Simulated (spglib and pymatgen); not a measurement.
```cif
data_Cl24K8Ti4
_chemical_formula_sum 'K8 Ti4 Cl24'
_space_group_name_H-M_alt 'Fm-3m'
_space_group_IT_number 225
_space_group_name_Hall '-F 4 2 3'
_cell_length_a 9.80903
_cell_length_b 9.80903
_cell_length_c 9.80903
_cell_angle_alpha 90.000
_cell_angle_beta 90.000
_cell_angle_gamma 90.000
loop_
_atom_site_label
_atom_site_type_symbol
_atom_site_symmetry_multiplicity
_atom_site_Wyckoff_symbol
_atom_site_fract_x
_atom_site_fract_y
_atom_site_fract_z
_atom_site_occupancy
K1 K 8 c 0.25000 0.25000 0.25000 1
Ti1 Ti 4 a 0.00000 0.00000 0.00000 1
Cl1 Cl 24 e 0.00000 0.00000 0.23918 1
```

Q: Treat the ions as point charges K +1, Ti +4, Cl -1: what are the Madelung potentials and the lattice sum per formula unit?

A: Ewald energy -98.00 eV per K2TiCl6 (-9456 kJ/mol). Potentials: K (8c) -7.90 V, Ti (4a) -29.69 V, Cl (24e) 10.24 V (zero of potential: the cell average). This is the point-charge term alone, without repulsion, polarisation or covalency.

Coordinates from mp-27839 of the Materials Project (computed, not measured). By spglib and pymatgen, symprec 0.01 Å.
